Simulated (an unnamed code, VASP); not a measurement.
# BaTlBr2Cl in two plane-wave programs, part 2 of 2

Aim: how closely do two programs agree when they are given the same cell, functional and k mesh? The cell is generated by rule, not measured, and may not be a known phase. The cell is taken from a series of runs on this material, whose earlier steps may have relaxed, scaled, displaced or heated it; both programs get it as it stands.

VASP 6.6.1 and the unnamed code.

So far: Starting point; VASP: G0W0 gap, PBEsol.

The structure was built from a prototype and need not be the compound's stable phase.

### 3. The unnamed code: G0W0 gap, PBEsol

Level of this step: the unnamed code beside VASP: G0W0 on Kohn-Sham DFT, plane waves, PBEsol (unnamed code).

The unnamed code runs on its default PAW (the set named soft_2) files.

The same cell, functional and mesh now go to the unnamed code, which takes its cutoff from its data sets.

Contents of input.yaml:

```yaml
crystal:
  lattice:
    - [6.0900558048, 0.0, 0.0]
    - [0.0, 6.0900558048, 0.0]
    - [0.0, 0.0, 5.7388201845]
  atoms:
    - { symbol: Tl, position: [0.0, 0.0, 0.0] }
    - { symbol: Ba, position: [0.5, 0.5, 0.5] }
    - { symbol: Cl, position: [0.5, 0.5, 0.0] }
    - { symbol: Br, position: [0.5, 0.0, 0.5] }
    - { symbol: Br, position: [0.0, 0.5, 0.5] }
kpoints:
  mp_grid: { grid: [2, 2, 2] }
hamiltonian:
  xc: pbesol
scf:
  occupations: { method: fixed }
gw:
  n_empty_bands: 635
  ecut_chi: 120.0
  qp_bands: [v2, c2]
  qp_kpoints: band_edges
  screening: { model: contour_deformation }
```

Run with:

```console
$ dft run input.yaml --threads 4 --pin off --max-ram 17510MiB --backend cpu --events-out ev --progress --plain --runs-dir out
```

Numbers of over 12 decimals in the logs are rounded to 6 here.

Output:

```text
Engine: dft, aarch64-unknown-linux-gnu
Pseudopotentials: kind: paw
Pseudopotential: Tl, paw, valence charge 13, recommended cutoff 420 eV (normal), Tl.paw
Pseudopotential: Ba, paw, valence charge 10, recommended cutoff 420 eV (normal), Ba.paw
Pseudopotential: Cl, paw, valence charge 7, recommended cutoff 420 eV (normal), Cl.paw
Pseudopotential: Br, paw, valence charge 7, recommended cutoff 420 eV (normal), Br.paw
Functional definition: PBEsol
  exchange = pbesol_x
  correlation = pbesol_c
Crystal: 5 atoms, lattice volume = 212.846 Å³
Basis set: ecut = 420 eV, 4151 PW (Γ)
Bands: 27, of which v1, the nominal top of the filled ones, is band 22 counted from 1 (21 counted from 0)
Symmetry: 16 space group operations
Space group: P4/mmm (ITA 123), of the structure as read, at distance tolerance 6.0e-5 Å
k-points: 6 of 8
Non-local potential: Tl, projectors of the file, l = 0: 2, l = 1: 2, l = 2: 2, l = 3: 1
Non-local potential: Ba, projectors of the file, l = 0: 3, l = 1: 2, l = 2: 2, l = 3: 2
Non-local potential: Cl, projectors of the file, l = 0: 2, l = 1: 2, l = 2: 2
Non-local potential: Br, projectors of the file, l = 0: 2, l = 1: 2, l = 2: 2
PAW form: soft (Blöchl's): semilocal exchange-correlation on the pseudo side does not see the compensation charge
PAW frozen core: Tl, regenerated for the run's functional, and the local potential with it (the file was generated under x = pbe(κ = 0.804, μ = 0.219515), c = pbe(β = 0.066725))
PAW frozen core: Ba, regenerated for the run's functional, and the local potential with it (the file was generated under x = pbe(κ = 0.804, μ = 0.219515), c = pbe(β = 0.066725))
PAW frozen core: Cl, regenerated for the run's functional, and the local potential with it (the file was generated under x = pbe(κ = 0.804, μ = 0.219515), c = pbe(β = 0.066725))
PAW frozen core: Br, regenerated for the run's functional, and the local potential with it (the file was generated under x = pbe(κ = 0.804, μ = 0.219515), c = pbe(β = 0.066725))
PAW one-centre angular grid: Tl, 590 points (default); XC on 64 Gauss nodes
PAW one-centre angular grid: Ba, 194 points (default); XC on 64 Gauss nodes
PAW one-centre angular grid: Cl, 110 points (default); XC on 64 Gauss nodes
PAW one-centre angular grid: Br, 110 points (default); XC on 64 Gauss nodes
Initial density: superposition of atomic densities (neutral atoms: chi_scale 0, normalization atom), corrected by the library's trained network
Initial wavefunctions: pseudopotential atomic-orbital guess
Functional: x = pbesol(κ = 0.804, μ = 0.123457), c = pbesol(β = 0.046)
SCF iter   1: F=—  HF=-23699.381995 eV  |F-HF|=—  |Δ(HF+E_count)|=         —  Δρ=2.11e-3  dr2=1.75e-2  ethr=1.77e-3  ⟨swp⟩=4.8  Hψ=747  notcnv=0  defer=12
preconditioner: auto → Resta (q_TF=auto, 2.098 Å⁻¹)  ε∞=3.2  [insulator: Δε(μ)=3.037 eV  Ē_g=11.027 eV  n_scr=30 (ndim 8)  ℏωp=16.5 eV  f_vac=0.063  ε∞_Penn≈3.2]
SCF iter   2: F=—  HF=-23699.375545 eV  |F-HF|=—  |Δ(HF+E_count)|=   6.45e-3  Δρ=9.10e-4  dr2=4.79e-3  ethr=3.98e-5  ⟨swp⟩=2.5  Hψ=344  notcnv=0  defer=17
SCF iter   3: F=—  HF=-23699.374073 eV  |F-HF|=—  |Δ(HF+E_count)|=   1.47e-3  Δρ=2.50e-4  dr2=5.65e-4  ethr=1.09e-5  ⟨swp⟩=3.0  Hψ=244  notcnv=0  defer=17
SCF iter   4: F=—  HF=-23699.373982 eV  |F-HF|=—  |Δ(HF+E_count)|=   9.15e-5  Δρ=7.94e-5  dr2=2.26e-5  ethr=1.28e-6  ⟨swp⟩=3.0  Hψ=296  notcnv=0  defer=16
SCF iter   5: F=—  HF=-23699.373993 eV  |F-HF|=—  |Δ(HF+E_count)|=   1.15e-5  Δρ=1.95e-5  dr2=6.82e-7  ethr=5.14e-8  ⟨swp⟩=2.0  Hψ=258  notcnv=0  defer=14
SCF iter   6: F=-23699.373994 eV  HF=-23699.373994 eV  |F-HF|=5.72e-8  |Δ(HF+E_count)|=   9.48e-7  Δρ=4.69e-6  dr2=7.42e-8  ethr=2.27e-10  ⟨swp⟩=12.3  Hψ=869  notcnv=0
SCF 1 converged in 6 iterations: F = -23699.373994 eV  dr2 = 7.42e-8
  greatest PAW one-centre occupation: 0.968 electrons in one spin orbital (limit 2), on the Tl atom at site 0 (counted from 0), in its partial waves of l = 2
NSCF: frozen V_eff on 6 k-points
G₀W₀ screening: q 1/6
[... further progress lines ...]
SCF converged after 6 iterations
Free energy (F): -23699.373994 eV
Harris-Foulkes:  -23699.373994 eV  (|F-HF|=5.72e-8)
Internal energy: -23699.373994 eV  (E = F + TS)
E sigma→0 (E₀):  -23699.373994 eV
Fermi energy:    1.440577 eV
--- Per-component energies (eV) ---
  E_band       = -246.836820
  E_kinetic    = 930.155709
  E_local      = -2484.948548  (includes V_loc(G=0)·N_el)
  E_nonlocal   = 549.001351
  E_hartree    = 846.869717
  E_xc         = -1025.625541
  E_vxc        = -607.300845  (∫ρ·V_xc dr)
  E_paw        = -20203.185450  (= ΣΔE_a)
  E_vpaw       = -327.477953  (= ΣTr[D̂ρ^β])
  E_aug_tail   = 0.000125  (compensation charges beyond the density's cutoff)
  E_ewald      = -2312.094028
  E_core_change = 0.452671  (= ΣΔE_core)
  E_smearing   = -0.000000  (= −TS)
  E_closure    = -0.000000  (closes the sum)
  Σ components = -23699.373994   (vs F -23699.373994, Δ=0.00e0)
--- Band table (eV; the first three rows and the last of 6) ---
  k-point 0: bands = [... 18 lower, 1.0722, 1.2404, 1.3840, 1.3840, 5.8063, 5.8063, 5.9266, 6.5425, ... 1 higher]
  k-point 1: bands = [... 18 lower, 0.9547, 1.0067, 1.3687, 1.3687, 4.4149, 5.3351, 5.3351, 6.6741, ... 1 higher]
  k-point 2: bands = [... 18 lower, 0.9278, 0.9829, 1.2310, 1.3311, 4.6045, 5.5704, 5.5714, 6.8293, ... 1 higher]
  k-point 5: bands = [... 18 lower, 0.0846, 1.3194, 1.3194, 1.4406, 5.6970, 5.6970, 5.7186, 8.4246, ... 1 higher]
--- G₀W₀: contour deformation, 6 samples at zero and on the imaginary axis and 1 off it, 8 q-points, 635 empty bands' worth ---
  eigenvalues of the whole cell's RPA ε∞ on this k-mesh (on a slab, of 1 + 4πα/V) = 3.2646, 3.2969, 3.2969; static W/v taken at q = 0 is 0.304373
  gw.qp_kpoints: band_edges: 6 of 6 stored k-points solved, in 1 pass; an edge of the gap read off the rows below is read off those points alone
    ik  band        ε_KS         Σx   Σc(E_QP)       V_xc       Z   E_QP_lin       E_QP  E_QP is
     0    21      1.3840   -20.3432     2.4188   -16.5849  0.7626    -0.0012     0.0445  root
     0    22      1.3840   -20.3432     2.4188   -16.5849  0.7626    -0.0012     0.0445  root
     0    23      5.8063    -6.0653    -3.3843   -10.2886  0.7889     6.6651     6.6454  root
     0    24      5.8063    -6.0653    -3.3843   -10.2886  0.7889     6.6651     6.6454  root
     1    21      1.3687   -20.2626     2.4083   -16.5135  0.7626    -0.0182     0.0279  root
     1    22      1.3687   -20.2626     2.4083   -16.5135  0.7626    -0.0182     0.0279  root
     1    23      4.4149    -4.6299    -3.0586    -8.3192  0.8167     5.0527     5.0457  root
     1    24      5.3351    -5.4410    -3.2274    -9.4485  0.8018     6.1289     6.1152  root
     2    21      1.2310   -21.4052     2.8038   -17.2315  0.7563    -0.1868    -0.1389  root
     2    22      1.3311   -20.4307     2.4489   -16.6346  0.7627    -0.0627    -0.0161  root
     2    23      4.6045    -4.6454    -3.0844    -8.3778  0.8162     5.2601     5.2525  root
     2    24      5.5704    -5.6830    -3.3204    -9.8039  0.7956     6.3867     6.3708  root
     3    21      1.2881   -20.3539     2.4202   -16.5827  0.7641    -0.1101    -0.0629  root
     3    22      1.3484   -19.8185     2.6092   -15.8465  0.7514    -0.0647    -0.0143  root
     3    23      5.1569    -4.7439    -3.2220    -8.7295  0.8075     5.9331     5.9206  root
     3    24      5.1714    -6.1582    -3.1346    -9.9952  0.8009     5.8842     5.8738  root
     4    21      1.1795   -21.8131     2.8643   -17.5687  0.7577    -0.2483    -0.2006  root
     4    22      1.4364   -19.3160     2.4019   -15.5849  0.7545     0.0594     0.1072  root
     4    23      5.0082    -5.5698    -3.1065    -9.3850  0.8064     5.7270     5.7169  root
     4    24      5.0082    -5.5698    -3.1065    -9.3850  0.8064     5.7270     5.7169  root
     5    21      1.3194   -19.8550     2.6478   -15.8439  0.7506    -0.0944    -0.0439  root
     5    22      1.4406   -19.3070     2.3918   -15.5897  0.7545     0.0677     0.1151  root
     5    23      5.6970    -6.3183    -3.3078   -10.4313  0.7910     6.5190     6.5021  root
     5    24      5.6970    -6.3183    -3.3078   -10.4313  0.7910     6.5190     6.5021  root
```

The job ended after 98 s (4 threads of Arm Neoverse V1, shared host; peak memory 3.3 GiB).

In the SCF lines HF is the Harris–Foulkes energy and dr2 the Hartree energy of the density residual, in eV; the loop may stop once dr2 is under the threshold and the program's other checks hold. Hψ counts applications of the Hamiltonian.

### 4. Differences

Known differences besides the potentials themselves: fixed occupations in the unnamed code, narrow Gaussian smearing in VASP; the data sets hold 44 valence electrons in the unnamed code (on its default PAW (the set named soft_2) files) and 46 in VASP; the cutoff is 420 eV in the unnamed code and 300 eV in VASP; the unnamed code makes its cores anew for this functional, VASP keeps those of its PBE data sets; VASP leaves aspherical gradient terms in its spheres out (LASPH is not set), the unnamed code keeps them; the unnamed code integrates over frequency by contour deformation, VASP on a grid of NOMEGA points; the unnamed code's G0W0 levels solve the quasiparticle equation, VASP's are linearised. Total energies have different zeros and are not compared.

Compared:

| quantity | unnamed code | VASP | difference |
| --- | --- | --- | --- |
| G0W0 gap on the mesh (eV) | 4.93 | 5.52 | -0.59 |
| Kohn-Sham gap under it (eV) | 2.97 | 2.97 | 0.00 |

### 5. Summary of results

```
difference in G0W0 gap on the mesh (G0W0 gap, PBEsol) : -0.59 eV
```

**Reading.** The difference in G0W0 gap on the mesh is -0.59 eV (G0W0 gap, PBEsol). The data sets hold unlike numbers of valence electrons (44 in the unnamed code and 46 in VASP), so part of the differences may come from the potentials. What causes the difference of the G0W0 gap, PBEsol pair stays open here. How closely two codes agree says nothing of how well the functional describes the real material.

[Lines on the potential files, build, host, timing and source positions are cut from VASP's logs without a mark.]

[Logs are printed without paths, hosts, clocks, repeated set-up lines and the standing remarks that a program may print on its own settings, such as how far it seeks lower states.]

[Hosts, paths, dates, database ids (printed as entryN), source tags and the programs' standing remarks are cut or masked in the printed files.]

[VASP runs that did not converge can be left out without a line of their own.]
